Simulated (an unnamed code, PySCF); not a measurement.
Isomers of CH6AlNO: 1 is [NH2][Al]([CH3])[OH], 2 is C[O][AlH][NH2]; one conformer of each (the lowest of an xTB search), B3LYP-D3(BJ)/def2-TZVP minima.
Isomer 1 (charge 0, multiplicity 1, Z-matrix in Å and degrees):
```
Al
O 1 1.7047
H 2 0.9570 1 125.38
N 1 1.7744 2 120.24 3 -0.15
H 4 1.0077 1 126.25 2 0.14
H 4 1.0081 5 109.89 1 -179.90
C 1 1.9442 2 118.05 3 179.73
H 7 1.0921 1 112.27 2 176.20
H 7 1.0929 8 107.86 1 122.69
H 7 1.0932 8 107.71 9 114.84
```
Isomer 2 (charge 0, multiplicity 1):
```xyz
10

C     -1.770    -0.085     0.167
O     -0.799     0.665    -0.513
Al     0.887     0.687    -0.622
N      1.868    -0.470     0.291
H     -2.382     0.571     0.793
H     -1.332    -0.856     0.814
H     -2.431    -0.583    -0.549
H      1.560     1.754    -1.548
H      2.875    -0.497     0.260
H      1.522    -1.188     0.908
```

No zero-point or thermal terms.

Frozen-core correlation. Rows in 3-21G carry no dispersion term and start afresh at each structure.

Run with the unnamed code (Gaussian basis) for Hartree–Fock, density functionals and correlated methods; PySCF for 3-21G rows, M06-2X, the dispersion terms. Values without a source in brackets are computed.

| level | electronic energy of isomer 2 less that of isomer 1 (kJ/mol) |
|---|---|
| HF/3-21G | 90.8 |
| B97M-V/def2-TZVPP | 94.7 |
| PBE0-D4/def2-TZVPP | 103.1 |
| M06-2X/def2-TZVPP | 104.1 |
| CAM-B3LYP/def2-TZVPP | 96.4 |
| wB97X-V/def2-TZVPP | 97.0 |
| B2PLYP/def2-TZVPP | 101.2 |
| MP2/cc-pV(T+d)Z | … |
| SCS-MP2/cc-pV(D+d)Z | … |

Q: What belongs in the gaps?

A: 
- MP2/cc-pV(T+d)Z, electronic energy of isomer 2 less that of isomer 1 (kJ/mol): 109.0
- SCS-MP2/cc-pV(D+d)Z, electronic energy of isomer 2 less that of isomer 1 (kJ/mol): 86.8

The unnamed code is a quantum-chemistry and plane-wave program.
